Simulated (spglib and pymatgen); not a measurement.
A powder of Cs3MgH5 is tetragonal.

Simulated powder pattern, Ag Kα, λ = 0.560885 Å (kinematic, ideal powder, no thermal factors, no anomalous dispersion; the 18 strongest lines at most, above 1 %, up to 2θ = 30°):

```
2θ (°)  I/Imax (%)
------  ----------
7.43            37
9.00            69
9.22           100
10.06           35
10.94           22
11.48           41
12.24           24
14.88           20
15.28           18
15.86           22
16.18           24
16.99           20
17.20           24
17.69           19
20.39           13
22.40           11
24.85           12
25.14           12
```

Question: What lattice and cell parameters give these lines?

Answer: Centring I, a = 8.320 Å, b = 8.320 Å, c = 12.798 Å, α = 90.00°, β = 90.00°, γ = 90.00°. Lines: 7.43° (112), 9.00° (211), 9.22° (202), 10.06° (004), 10.94° (220), 11.48° (213), 12.24° (310), 14.88° (224), 15.28° (215), 15.86° (314), 16.18° (411), 16.99° (206), 17.20° (332), 17.69° (413), 20.39° (415), 22.40° (336), 24.85° (534), 25.14° (622). The structure behind the pattern has space group I4/mcm (No. 140); the lines alone need not fix it.

Coordinates from mp-643895 of the Materials Project (computed, not measured). By spglib and pymatgen, symprec 0.01 Å.
